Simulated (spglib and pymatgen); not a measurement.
**SmCoSb₂ structure problem**

Space group P4/nmm, origin choice 1 (No. 129); a = 4.365 Å, b = 4.365 Å, c = 9.672 Å, α = 90.00°, β = 90.00°, γ = 90.00°

| atom | site | symmetry | x | y | z |
|---|---|---|---|---|---|
| Sm | 2c | 4mm | 0.5000 | 0.0000 | 0.2569 |
| Co | 2b | -4m2 | 0.5000 | 0.5000 | 0.5000 |
| Sb | 2a | -4m2 | 0.0000 | 0.0000 | 0.0000 |
| Sb | 2c | 4mm | 0.0000 | 0.5000 | 0.3650 |

**Question.** List the strongest reflections for Cu Kα radiation (λ = 1.54184 Å).

**Answer.** Simulated powder pattern, Cu Kα, λ = 1.54184 Å (kinematic, ideal powder, no thermal factors, no anomalous dispersion; the 30 strongest lines at most, above 1 %, up to 2θ = 90°):

| 2θ (°) | d (Å) | I/Imax (%) | hkl |
|---|---|---|---|
| 9.14 | 9.672 | 4.0 | (001) |
| 22.35 | 3.979 | 8.2 | (101) |
| 27.53 | 3.240 | 17 | (102) |
| 27.67 | 3.224 | 12 | (003) |
| 28.93 | 3.086 | 4.9 | (110) |
| 30.40 | 2.940 | 24 | (111) |
| 34.47 | 2.602 | 100 | (112) |
| 34.59 | 2.593 | 38 | (103) |
| 37.18 | 2.418 | 7.7 | (004) |
| 41.37 | 2.182 | 51 | (200) |
| 47.78 | 1.903 | 7.4 | (114) |
| 50.41 | 1.810 | 6.4 | (212) |
| 50.50 | 1.807 | 8.9 | (203) |
| 51.68 | 1.769 | 17 | (105) |
| 54.99 | 1.670 | 20 | (213) |
| 56.83 | 1.620 | 8.7 | (204) |
| 59.94 | 1.543 | 17 | (220) |
| 61.30 | 1.512 | 3.5 | (106) |
| 65.30 | 1.429 | 10.0 | (116) |
| 67.26 | 1.392 | 3.8 | (223) |
| 68.26 | 1.374 | 14 | (215) |
| 68.69 | 1.366 | 4.8 | (311) |
| 71.02 | 1.327 | 23 | (312) |
| 71.09 | 1.326 | 4.6 | (303) |
| 72.69 | 1.301 | 4.1 | (224) |
| 76.66 | 1.243 | 3.6 | (216) |
| 79.23 | 1.209 | 3.3 | (008) |
| 83.06 | 1.163 | 4.2 | (305) |
| 85.72 | 1.133 | 5.8 | (323) |
| 89.90 | 1.091 | 5.6 | (400) |

Structure: Materials Project mp-1079833, relaxed with DFT. Analysis: spglib and pymatgen, 0.01 Å.
